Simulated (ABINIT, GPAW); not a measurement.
An ABINIT input for a self-consistent single point of TiO (P1, 2 atoms in the cell) (DFT, PBEsol, plane waves, PAW (JTH v2.0 PBE PAW, files made for PBE)):

```
# TiO, JTH v2.0 PBE PAW
pp_dirpath "./"
pseudos "Ti.GGA_PBE-JTH.xml, O.GGA_PBE-JTH.xml"
acell 2.7539570000 2.7539569899 2.7673730000 Angstrom
rprim
         1.0000000000    0.0000000000    0.0000000000
        -0.4999998203    0.8660255076    0.0000000000
         0.0000000000    0.0000000000    1.0000000000
natom 2
ntypat 2
znucl 22 8
typat 1 2
xred
         0.6744900000    0.3418460000    0.9925370000
         0.9921770000    0.9914870000    0.5074630000
ecut 30
pawecutdg 60
pawxcdev 0
ixc -116133
occopt 3
tsmear 0.00367493
nband 14
kptopt 1
ngkpt 11 11 10
nshiftk 1
shiftk 0 0 0
nstep 100
tolvrs 1.0e-11
prtwf 0
prtden 0
enunit 2
```

**Question.** Translate this input to GPAW.

**Answer.** One input that does it (others would too):

```python
from ase import Atoms
from ase.units import GPa
from gpaw import GPAW

atoms = Atoms(['Ti', 'O'],
              cell=[[2.753957, 0.000000, 0.000000],
                    [-1.376978, 2.384997, 0.000000],
                    [0.000000, 0.000000, 2.767373]],
              scaled_positions=[[0.674490, 0.341846, -0.007463],
                                [-0.007823, -0.008513, 0.507463]],
              pbc=True)

calc = GPAW(mode={'name': 'pw', 'ecut': 900},
            xc='PBEsol',
            kpts={'size': (11, 11, 10), 'gamma': True},
            occupations={'name': 'fermi-dirac', 'width': 0.1},
            nbands=-6,
            convergence={'density': 1e-05, 'energy': 1e-05},
            symmetry={'symmorphic': False, 'tolerance': 0.0005},
            maxiter=100,
            txt='-')

atoms.calc = calc

energy = atoms.get_potential_energy()
print('Energy (eV):', round(energy, 6))
forces = atoms.get_forces()
print('Forces (eV/Ang):')
print(forces.round(5))
stress = atoms.get_stress()
print('Stress (GPa, Voigt):', (stress / GPa).round(4))
```

Basis settings and potentials, where a program has them, do not carry over. This input uses DFT PBEsol, plane waves, GPAW PAW datasets PBEsol (made by gpaw-setup).

The starting cell comes from a database of computed structures (which also holds hypothetical and non-ambient phases and stackings), without a prior relaxation at this level. Its atoms were displaced at random from the sites of space group no. 187. For this run, on top of that: lattice scaled by 0.98.
